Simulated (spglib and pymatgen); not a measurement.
**NdFeSi₂Os: a form to analyse**

This cell was written in a non-standard basis with a shifted origin.

```
CELL_PARAMETERS angstrom
      2.05040     2.05040     4.94608
     -2.05040     2.05040     4.94608
      2.05040    -2.05040     4.94608
ATOMIC_POSITIONS crystal
  Fe 0.66207 0.50931 0.52765
  Nd 0.16207 0.75931 0.27765
  Os 0.66207 0.00931 0.02765
  Si 0.16207 0.12564 0.64398
  Si 0.16207 0.39298 0.91132
```

**Question.** Find the space group, the conventional cell and the occupied Wyckoff positions.

**Answer.** Tetragonal, point group -42m, Pearson symbol tI10; the primitive cell holds 5 atoms. Sites, in one of the equivalent choices of origin:

Space group I-4m2 (No. 119); a = b = 4.1008 Å, c = 9.8922 Å, α = β = γ = 90.00°

```json
[
 {"atom": "Nd", "site": "2a", "symmetry": "-4m2", "x": "0.0000", "y": "0.0000", "z": "0.0000"},
 {"atom": "Fe", "site": "2d", "symmetry": "-4m2", "x": "0.5000", "y": "0.0000", "z": "0.2500"},
 {"atom": "Si", "site": "4e", "symmetry": "2mm.", "x": "0.0000", "y": "0.0000", "z": "0.3663"},
 {"atom": "Os", "site": "2c", "symmetry": "-4m2", "x": "0.0000", "y": "0.5000", "z": "0.2500"}
]
```

Structure: Materials Project mp-1220162, relaxed with DFT. (spglib and pymatgen; tolerance 0.01 Å.)
